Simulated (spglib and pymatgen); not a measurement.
Space group P4/nmm, origin choice 1 (No. 129); a = 4.328 Å, b = 4.328 Å, c = 9.745 Å, α = 90.00°, β = 90.00°, γ = 90.00°

| atom | site | symmetry | x | y | z |
|---|---|---|---|---|---|
| Lu | 2c | 4mm | 0.5000 | 0.0000 | 0.2492 |
| Zn | 2b | -4m2 | 0.5000 | 0.5000 | 0.5000 |
| Sn | 2a | -4m2 | 0.0000 | 0.0000 | 0.0000 |
| Sn | 2c | 4mm | 0.0000 | 0.5000 | 0.3100 |

Question: Compute the powder pattern for Cu Kα radiation (λ = 1.54184 Å).

Answer: Simulated powder pattern, Cu Kα, λ = 1.54184 Å (kinematic, ideal powder, no thermal factors, no anomalous dispersion; the 30 strongest lines at most, above 1 %, up to 2θ = 90°):

```csv
2θ (°),d (Å),I/Imax (%),hkl
18.21,4.873,2.8,(002)
22.48,3.955,5.7,(101)
27.46,3.248,5.2,(003)
27.57,3.236,6.1,(102)
29.18,3.060,4.1,(110)
30.62,2.920,5.5,(111)
34.52,2.598,7.8,(103)
34.61,2.592,100,(112)
36.89,2.436,14,(004)
41.74,2.164,34,(200)
42.58,2.123,4.0,(104)
47.92,1.898,1.9,(211)
50.69,1.801,3.8,(203)
50.75,1.799,2.2,(212)
51.42,1.777,7.3,(105)
55.25,1.663,4.3,(213)
55.93,1.644,2.9,(115)
56.91,1.618,16,(204)
60.51,1.530,11,(220)
61.15,1.515,2.7,(214)
65.01,1.435,6.6,(116)
67.69,1.384,1.6,(223)
68.30,1.373,6.3,(215)
71.14,1.325,4.8,(107)
71.62,1.318,24,(312)
73.02,1.296,7.7,(224)
83.34,1.160,1.9,(305)
86.02,1.130,5.9,(217)
86.42,1.126,1.3,(323)
86.99,1.120,1.7,(315)
```

Structure: Materials Project mp-1079133, relaxed with DFT. (spglib and pymatgen; tolerance 0.01 Å.)
